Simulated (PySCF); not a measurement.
Gas-phase reaction: GeH2 + 2 Cl → GeH2Cl2

Computed with PySCF and rigid-rotor harmonic-oscillator thermochemistry at 1 bar. † marks an energy on the PBE0/def2-TZVP geometry and frequencies. Open shells (unrestricted): Cl (multiplicity 2, electronic degeneracy 6); the rest are closed-shell singlets. Spin-orbit splitting is ignored; it lowers the true energy and changes the entropy of Cl. Ge: all electrons, no relativistic terms. GeH2: computed as isolated molecules; such fragments, hydroxides, amides, oligomers or adducts are transient or little studied in the gas. The harmonic model lacks anharmonicity and excited electronic states, which grow with temperature; levels with a mode under 35 cm⁻¹ are left out.

ΔH° and ΔS° at 298 K: BLYP/def2-TZVP† -653 kJ, -256 J/K; M06-2X/def2-TZVP† -731 kJ, -256 J/K; LDA/def2-TZVP† -832 kJ, -256 J/K; ωB97M-V/def2-TZVP† -716 kJ, -256 J/K; ωB97X-V/def2-TZVP† -724 kJ, -256 J/K.

**Question.** With the heat capacities included, give log10 K (1 bar) at 500, 600, 800, 1200, 2500 K from BLYP/def2-TZVP†, M06-2X/def2-TZVP†, LDA/def2-TZVP†, ωB97M-V/def2-TZVP†, ωB97X-V/def2-TZVP†.

**Answer.** 
```csv
T (K),BLYP/def2-TZVP†,M06-2X/def2-TZVP†,LDA/def2-TZVP†,ωB97M-V/def2-TZVP†,ωB97X-V/def2-TZVP†
500,54.9,63.0,73.5,61.4,62.2
600,43.5,50.2,59.0,48.9,49.6
800,29.2,34.3,40.9,33.3,33.8
1200,15.0,18.4,22.8,17.8,18.1
2500,0.3,2.0,4.1,1.7,1.8
```
